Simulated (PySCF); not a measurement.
Gas-phase reaction: 2 InCl2 + 3 InH → 4 InCl + InH3

Method: PySCF energies plus ideal-gas RRHO corrections (1 bar). † marks an energy on the PBE0/def2-TZVP geometry and frequencies; other levels use their own. MP2 and CCSD(T) freeze the core. Open shells (unrestricted): InCl2 (multiplicity 2); the rest are closed-shell singlets. B3LYP is the form with VWN-RPA correlation. In: scalar-relativistic def2 core potential, no spin-orbit coupling. InCl2, InH, InH3: computed as isolated molecules; such fragments, hydroxides, amides, oligomers or adducts are transient or little studied in the gas. MP2 isn't extrapolated to the basis-set limit; its ΔH°(298 K) is -411.3 kJ in def2-SVP and -479.6 kJ in def2-TZVPP. CCSD(T) isn't extrapolated to the basis-set limit; its ΔH°(298 K) is -409.3 kJ in def2-SVP and -446.1 kJ in def2-TZVPP. The harmonic model lacks anharmonicity and excited electronic states, which grow with temperature; levels with a mode under 35 cm⁻¹ are left out. Soft modes under 120 cm⁻¹ make the harmonic entropy rough for InCl2.

ΔH° and ΔS° at 298 K: B3LYP/def2-TZVP† -448 kJ, -29 J/K; CCSD(T)/def2-SVP† -409 kJ, -29 J/K; CCSD(T)/def2-TZVPP† -446 kJ, -29 J/K; MP2/def2-TZVPP† -480 kJ, -29 J/K; PBE/def2-SVP -431 kJ, -33 J/K; PBE0/def2-QZVP† -440 kJ, -29 J/K.

Q: With the heat capacities included, give log10 K (1 bar) at 500, 800, 1200, 1400, 1800 K from B3LYP/def2-TZVP†, CCSD(T)/def2-SVP†, CCSD(T)/def2-TZVPP†, MP2/def2-TZVPP†, PBE/def2-SVP, PBE0/def2-QZVP†.

A: 
```csv
T (K),B3LYP/def2-TZVP†,CCSD(T)/def2-SVP†,CCSD(T)/def2-TZVPP†,MP2/def2-TZVPP†,PBE/def2-SVP,PBE0/def2-QZVP†
500,45.3,41.2,45.1,48.6,43.3,44.4
800,27.7,25.1,27.5,29.7,26.3,27.1
1200,17.9,16.2,17.8,19.2,16.9,17.5
1400,15.1,13.6,15.0,16.2,14.2,14.8
1800,11.3,10.2,11.3,12.3,10.6,11.1
```
